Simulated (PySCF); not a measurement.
Gas-phase reaction: 3 AlO + 5 H → Al(OH)3 + 2 AlH

Energies from PySCF, thermal terms from the rigid-rotor harmonic-oscillator model, ideal gas at 1 bar. † marks an energy on the PBE0/def2-TZVP geometry and frequencies; other levels use their own. Open shells (unrestricted): AlO (multiplicity 2), H (multiplicity 2); the rest are closed-shell singlets. Al(OH)3: computed as isolated molecules; such fragments, hydroxides, amides, oligomers or adducts are transient or little studied in the gas.

PBE/def2-TZVP† gives ΔH°(298 K) = -1633 kJ.

**Question.** What do PBE/def2-SVP, LDA/def2-TZVP†, PBE0/def2-SVP† give?

**Answer.** PBE/def2-SVP: -1643 kJ; LDA/def2-TZVP†: -1826 kJ; PBE0/def2-SVP†: -1753 kJ. For scale, ΔH°(298 K) is -1633 kJ at this level, -1811 kJ at ωB97M-V/def2-TZVP†, and runs from -1826 to -1633 kJ over the 14 levels computed.
